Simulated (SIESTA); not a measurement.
**Convergence study of shifted k-point meshes for TiO2 (Cmm2, 6 atoms in the cell)**

```yaml
crystal:
  lattice:
    - [4.57623, 0.00000, 0.00000]
    - [0.00000, 4.57623, 0.00000]
    - [0.00000, 0.00000, 2.95112]
  atoms:
    - { symbol: Ti, position: [0.00000, 0.00000, 0.01694] }
    - { symbol: Ti, position: [0.50000, 0.50000, 0.50000] }
    - { symbol: O, position: [0.30500, 0.30500, 0.00000] }
    - { symbol: O, position: [0.80500, 0.19500, 0.50000] }
    - { symbol: O, position: [0.19500, 0.80500, 0.50000] }
    - { symbol: O, position: [0.69500, 0.69500, 0.00000] }
```

Method: GGA PBE, numerical atomic orbitals DZP, PseudoDojo PBE standard norm-conserving potentials (rewritten from UPF to PSML) in SIESTA.

Base settings: XC.functional = GGA; XC.authors = PBE; potentials = PseudoDojo PBE standard; PAO.BasisSize = DZP; PAO.EnergyShift = 0.005 Ry; MeshCutoff = 400 Ry; kgrid.MonkhorstPack = 3 3 4; OccupationFunction = FD; ElectronicTemperature = 50 meV; MaxSCFIterations = 150.

Only quantities that move along the ladder and can be compared are tabulated.

The starting cell has typed, rounded lattice constants, without a prior relaxation at this level. Its lattice was rescaled by up to half a per cent. One atom was moved a little off its site on purpose. Values carry the incompleteness of an atom-centred basis. In the base run, with a pressure of about 10 GPa the cell is away from its equilibrium volume at this level.

Steps (kgrid.MonkhorstPack): 1 1 2 shifted by 0.5 0.5 0.5; 2 2 2 shifted by 0.5 0.5 0.5; 2 2 3 shifted by 0.5 0.5 0.5; 3 3 4 shifted by 0.5 0.5 0.5; 3 3 5 shifted by 0.5 0.5 0.5; 4 4 5 shifted by 0.5 0.5 0.5; 4 4 6 shifted by 0.5 0.5 0.5; 5 5 7 shifted by 0.5 0.5 0.5; 5 5 8 shifted by 0.5 0.5 0.5; 6 6 9 shifted by 0.5 0.5 0.5; 6 6 10 shifted by 0.5 0.5 0.5; 8 8 12 shifted by 0.5 0.5 0.5; 9 9 14 shifted by 0.5 0.5 0.5; 12 12 18 shifted by 0.5 0.5 0.5; 14 14 22 shifted by 0.5 0.5 0.5; 16 16 24 shifted by 0.5 0.5 0.5.

Question: What is the coarsest kgrid.MonkhorstPack that holds the forces within 0.01 eV/Å of the last step, with all finer ones?

Answer: 3 3 4 shifted by 0.5 0.5 0.5; the step before is off by 0.054 eV/Å.

Question: What is the coarsest kgrid.MonkhorstPack that holds the free energy within 2 meV/atom of the last step, with all finer ones?

Answer: 3 3 5 shifted by 0.5 0.5 0.5; the step before is off by 2.3 meV/atom.

Question: What is the coarsest kgrid.MonkhorstPack that holds the pressure within 1 GPa of the last step, with all finer ones?

Answer: 2 2 2 shifted by 0.5 0.5 0.5; the step before is off by 2.9 GPa.

```csv
kgrid.MonkhorstPack,free energy less the last step's (meV/atom),pressure (GPa),largest difference of a force vector from the last step's (eV/Å)
1 1 2 shifted by 0.5 0.5 0.5,64.09,12.39,0.211
2 2 2 shifted by 0.5 0.5 0.5,-46.38,8.83,0.372
2 2 3 shifted by 0.5 0.5 0.5,-10.61,9.32,0.054
3 3 4 shifted by 0.5 0.5 0.5,-2.30,9.42,0.008
3 3 5 shifted by 0.5 0.5 0.5,0.24,9.49,0.009
4 4 5 shifted by 0.5 0.5 0.5,-0.41,9.48,0.002
4 4 6 shifted by 0.5 0.5 0.5,-0.04,9.49,0.002
5 5 7 shifted by 0.5 0.5 0.5,-0.02,9.49,0.000
5 5 8 shifted by 0.5 0.5 0.5,0.00,9.49,0.000
6 6 9 shifted by 0.5 0.5 0.5,0.00,9.49,0.000
6 6 10 shifted by 0.5 0.5 0.5,0.00,9.49,0.000
8 8 12 shifted by 0.5 0.5 0.5,0.00,9.49,0.000
9 9 14 shifted by 0.5 0.5 0.5,0.00,9.49,0.000
12 12 18 shifted by 0.5 0.5 0.5,0.00,9.49,0.000
14 14 22 shifted by 0.5 0.5 0.5,0.00,9.49,0.000
16 16 24 shifted by 0.5 0.5 0.5,0.00,9.49,0.000
```
